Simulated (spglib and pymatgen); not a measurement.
```cif
data_F18Ge3Li6
_chemical_formula_sum 'Li6 Ge3 F18'
_space_group_name_H-M_alt 'P321'
_space_group_IT_number 150
_space_group_name_Hall 'P 3 2"'
_cell_length_a 8.33342
_cell_length_b 8.33342
_cell_length_c 4.53555
_cell_angle_alpha 90.000
_cell_angle_beta 90.000
_cell_angle_gamma 120.000
loop_
_atom_site_label
_atom_site_type_symbol
_atom_site_symmetry_multiplicity
_atom_site_Wyckoff_symbol
_atom_site_fract_x
_atom_site_fract_y
_atom_site_fract_z
_atom_site_occupancy
Li1 Li 3 e 0.29984 0.29984 0.00000 1
Li2 Li 3 f 0.63452 0.63452 0.50000 1
Ge1 Ge 2 d 0.66667 0.33333 0.01003 1
Ge2 Ge 1 b 0.00000 0.00000 0.50000 1
F1 F 6 g 0.20695 0.09726 0.27669 1
F2 F 6 g 0.22241 0.45953 0.21419 1
F3 F 6 g 0.57824 0.12712 0.23513 1
```

### Question
With the formal charges Li +1, Ge +4, F -1, give the electrostatic site potentials and the Ewald energy per formula unit.

### Answer
Ewald energy -134.88 eV per Li2GeF6 (-13014 kJ/mol). Potentials: Li (3e) -13.66 V, Li (3f) -14.27 V, Ge (2d) -39.23 V, Ge (1b) -39.29 V, F (6g at 0.207, 0.097, 0.277) 14.24 V, F (6g at 0.222, 0.460, 0.214) 14.06 V, F (6g at 0.578, 0.127, 0.235) 14.11 V (zero of potential: the cell average). This is the point-charge term alone, without repulsion, polarisation or covalency.

Coordinates from mp-5368 of the Materials Project (computed, not measured). Worked out with spglib and pymatgen to 0.01 Å.
